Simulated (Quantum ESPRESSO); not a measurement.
# BeTe (changed cell): field gradients at the nuclei

```
BeTe
1.0
    3.97666     0.00000     0.00000
   -1.98833     3.44389     0.00000
    0.00000     0.00000     6.65264
Be Te
2 2
Direct
  0.66667   0.33333   0.50144
  0.33333   0.66667   0.00144
  0.66667   0.33333   0.87356
  0.33333   0.66667   0.37356
```
The cell was made here from a computed Materials Project entry: strained by +1 % along the unique axis and by -0.5 % across it, atoms relaxed (PBE without dispersion, pw.x of a modified build of Quantum ESPRESSO, symmetry kept). The parent is BeTe in P6₃mc; whether this form has been observed was not checked. Stability against distortions was not tested.

Computed: field gradients by PBE PAW (JTH datasets; density from pw.x of Quantum ESPRESSO, gradients reconstructed from it by a script), 20 Ha, k-mesh 7×7×4 through Γ.

| site | site symmetry | Vzz (10²¹ V/m²) | η_Q | ∣C_Q∣ (MHz) |
|---|---|---|---|---|
| Be (atoms 1, 2) | 3m | under 0.2 | – | under 0.25 (⁹Be) |
| Te (atoms 3, 4) | 3m | 2.90 | 0.00 | – |

Quadrupole moments taken as inputs (sizes, barn, from the tables of PySCF and pymatgen): ⁹Be 0.0529.

Principal values are ordered |Vxx| ≤ |Vyy| ≤ |Vzz|, η = (Vxx − Vyy)/Vzz, and C_Q = eQVzz/h is given by its size. Cores are frozen. Te had no test against all-electron runs. Spin–orbit coupling is left out, a limit on Te.
